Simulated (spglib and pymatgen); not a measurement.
An unreduced description of a crystal follows.

```xyz
12
Lattice="6.2164 -4.8536 9.1697 3.3031 0.8601 3.5337 -0.2825 2.0519 6.5953" Properties=species:S:1:pos:R:3 pbc="T T T"
Cu     5.3302    -2.3506    13.6791
Cu     7.1230    -2.9465    12.1483
Cu     2.3632    -0.9497     5.7966
Cu     0.8798    -0.2493     1.8554
Cu     3.8467    -1.6502     9.7379
Cu     3.8736     0.5063    10.8611
Li     4.8775    -1.6511     7.0830
Li     7.8445    -3.0520    14.9655
Li     3.1520     0.6118     8.0438
Li     6.4015    -2.8410     9.3310
Zn     2.5313     0.1808     3.6222
Zn     5.4983    -1.2201    11.5047
```

Problem. Determine the space group and list the independent atoms.

Solution. Trigonal, point group -3m, Pearson symbol hR6; the primitive cell holds 6 atoms. Sites, in one of the equivalent choices of origin:

Space group R-3m, hexagonal axes (No. 166); a = b = 4.863 Å, c = 12.095 Å, α = β = 90.00°, γ = 120.00°

| atom | site | symmetry | x | y | z |
|---|---|---|---|---|---|
| Li | 6c | 3m | 0.0000 | 0.0000 | 0.1226 |
| Zn | 3b | -3m | 0.0000 | 0.0000 | 0.5000 |
| Cu | 9e | .2/m | 0.0000 | 0.5000 | 0.0000 |

Structure: Materials Project mp-1222617, relaxed with DFT. Worked out with spglib and pymatgen to 0.01 Å.
